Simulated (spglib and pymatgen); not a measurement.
Cs6Fe2O5: monoclinic, a = 7.5598 Å, b = 12.5391 Å, c = 7.4705 Å, α = 90.00°, β = 95.16°, γ = 90.00°.

Problem. Compute d for (0 -1 2) and (012) and their interplanar angle.

Solution. d(0 -1 2) = 3.566 Å, d(012) = 3.566 Å, angle between normals 33.0°; both lie in the zone [-1 0 0].

Problem. Give the spacings of the planes (0 -1 1) and (3 -1 3) and the angle between them.

Solution. d(0 -1 1) = 6.399 Å, d(3 -1 3) = 1.675 Å, angle between normals 45.5°; both lie in the zone [-2 3 3].

Problem. Give the spacings of the planes (-1 2 0) and (032) and the angle between them.

Solution. d(-1 2 0) = 4.818 Å, d(032) = 2.779 Å, angle between normals 62.1°; both lie in the zone [4 2 -3].

Coordinates from mp-505147 of the Materials Project (computed, not measured). By spglib and pymatgen, symprec 0.01 Å.
